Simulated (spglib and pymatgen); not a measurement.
Simulated powder pattern, Cu Kα1, λ = 1.54056 Å (kinematic, ideal powder, no thermal factors, no anomalous dispersion; the 14 strongest lines at most, above 1 %, up to 2θ = 90°):

| 2θ (°) | I/Imax (%) |
|---|---|
| 32.90 | 24 |
| 37.74 | 93 |
| 38.72 | 42 |
| 39.32 | 56 |
| 40.91 | 32 |
| 41.48 | 14 |
| 42.11 | 100 |
| 45.55 | 30 |
| 46.96 | 13 |
| 60.15 | 17 |
| 67.08 | 19 |
| 67.25 | 17 |
| 69.00 | 13 |
| 70.25 | 16 |

Pick the candidate that matches the pattern.
A. P2Ru, Pnnm (No. 58), a = 5.1101 Å, b = 5.9002 Å, c = 2.8975 Å, α = β = γ = 90.00°
B. NbP, I4₁md (No. 109), a = b = 3.3498 Å, c = 11.4802 Å, α = β = γ = 90.00°
C. MoP4, C2/c (No. 15), a = 5.3176 Å, b = 11.1577 Å, c = 5.8577 Å, α = γ = 90.00°, β = 110.84°
D. Mo3P, I-4 (No. 82), a = b = 9.8579 Å, c = 4.8476 Å, α = β = γ = 90.00°

D, Mo3P, I-4 (No. 82), a = b = 9.8579 Å, c = 4.8476 Å, α = β = γ = 90.00°

Other candidates: NbP, DFT-relaxed, Materials Project mp-9339; MoP4, DFT-relaxed, Materials Project mp-11508; P2Ru, DFT-relaxed, Materials Project mp-1413.

Coordinates from mp-1189099 of the Materials Project (computed, not measured). Analysis: spglib and pymatgen, 0.01 Å.
